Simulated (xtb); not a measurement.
Cl2GeH, SMILES [Cl][GeH][Cl] (connectivity only; charge and spin as stated), charge +1, multiplicity 1. All values are semi-empirical tight-binding results from xtb (GFN2-xTB unless named), good for trends rather than for accurate numbers. Geometry: GFN2-xTB. The spin state was assumed, not searched. The isomer is the one that the SMILES or the coordinates give; other isomers of the formula were not compared.

Optimised geometry:

Bond lengths (Å): Cl1–Ge2 2.042, Ge2–Cl3 2.042, Ge2–H4 1.539. Angles (°): Cl1–Ge2–Cl3 118.1, Cl1–Ge2–H4 120.9, Cl3–Ge2–H4 120.9.
Charge +1, spin multiplicity 1.

For metal compounds this method's bond lengths and energies can be far off.

| Quantity | Value |
|---|---|
| point group as xtb finds it | C2v |
| orbital gap | 4.50 eV |
| zero-point energy | 5.2 kcal/mol |
| G − E(el) at 298.15 K (modified RRHO) | -12.8 kcal/mol |

Question: Give the atomic charges and the Wiberg bond orders between heavy atoms. (The exact figures need the calculation; the answer reports its results.)

Answer: charges (e) Cl1 0.22, Ge2 0.32, Cl3 0.22, H4 0.23. Bond orders Cl1–Ge2 1.55, Ge2–Cl3 1.55.
